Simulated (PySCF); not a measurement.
Gas-phase reaction: 2 C4H6 (butadiene) → C4H8 (isobutene) + 2 C2H2 (acetylene)

Energies from PySCF (xtb for GFN2), thermal terms from the rigid-rotor harmonic-oscillator model, ideal gas at 1 bar. 'Table' is the NASA 1993 thermochemical table (part measured, part estimated). † marks an energy on the PBE0/def2-TZVP geometry and frequencies; other levels use their own. 6-31G* has spherical d functions here. All species are closed-shell singlets. B3LYP is the form with VWN-RPA correlation.

Levels: a) PBE0/def2-SVP†; b) HF/6-31G*; c) B3LYP/6-31G*; d) GFN2-xTB; e) LDA/def2-TZVP†.

Order the levels by the distance of their ΔH°(298 K) from the table for this reaction, closest first.

b (+10 kJ), d (-24 kJ), c (+42 kJ), a (+59 kJ), e (+74 kJ)

The table gives 219 kJ. The order holds for this reaction alone, and for the 1993 entries, some of which have been revised since.
